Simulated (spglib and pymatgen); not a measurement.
Simulated powder pattern, Cu Kα1, λ = 1.54056 Å (kinematic, ideal powder, no thermal factors, no anomalous dispersion; the 14 strongest lines at most, above 1 %, up to 2θ = 90°):

```csv
2θ (°),I/Imax (%)
19.00,5.1
25.63,4.9
26.99,2.1
37.56,100
43.31,33
44.33,15
46.86,1.1
54.91,1.2
62.91,10
63.71,20
75.64,23
77.10,11
80.17,10.0
```

Task: Pick the candidate that matches the pattern.
A. ScI3, P6₃/mmc (No. 194), a = b = 10.8119 Å, c = 3.8134 Å, α = β = 90.00°, γ = 120.00°
B. Ag2S, P2₁/c (No. 14), a = 4.5544 Å, b = 7.0211 Å, c = 9.3436 Å, α = γ = 90.00°, β = 117.39°
C. ScAl3, Pm-3m (No. 221), a = b = c = 4.0878 Å, α = β = γ = 90.00°
D. ScAg4, I4/m (No. 87), a = b = 6.6012 Å, c = 4.0832 Å, α = β = γ = 90.00°

Result: D, ScAg4, I4/m (No. 87), a = b = 6.6012 Å, c = 4.0832 Å, α = β = γ = 90.00°

Other candidates: ScI3, DFT-relaxed, Materials Project mp-1186991; ScAl3, DFT-relaxed, Materials Project mp-2121; Ag2S, DFT-relaxed, Materials Project mp-1102900.

The structure is the DFT-relaxed one (GGA, GGA+U or r2SCAN) of Materials Project entry mp-30354. (spglib and pymatgen; tolerance 0.01 Å.)
